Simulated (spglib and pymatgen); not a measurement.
# MnRu3 in P6₃/mmc

Space group P6₃/mmc (No. 194); a = b = 5.3891 Å, c = 4.3052 Å, α = β = 90.00°, γ = 120.00°

```json
[
 {"atom": "Mn", "site": "2d", "symmetry": "-6m2", "x": "0.6667", "y": "0.3333", "z": "0.2500"},
 {"atom": "Ru", "site": "6h", "symmetry": "mm2", "x": "0.1675", "y": "0.3350", "z": "0.2500"}
]
```

Problem. Generate every atomic position in the conventional cell.

Solution. 8 atoms, in fractional coordinates:

```tsv
atom	x	y	z
Mn	0.3333	0.6667	0.7500
Mn	0.6667	0.3333	0.2500
Ru	0.1675	0.3350	0.2500
Ru	0.1675	0.8325	0.2500
Ru	0.3350	0.1675	0.7500
Ru	0.6650	0.8325	0.2500
Ru	0.8325	0.1675	0.7500
Ru	0.8325	0.6650	0.7500
```

Coordinates from mp-865045 of the Materials Project (computed, not measured). By spglib and pymatgen, symprec 0.01 Å.
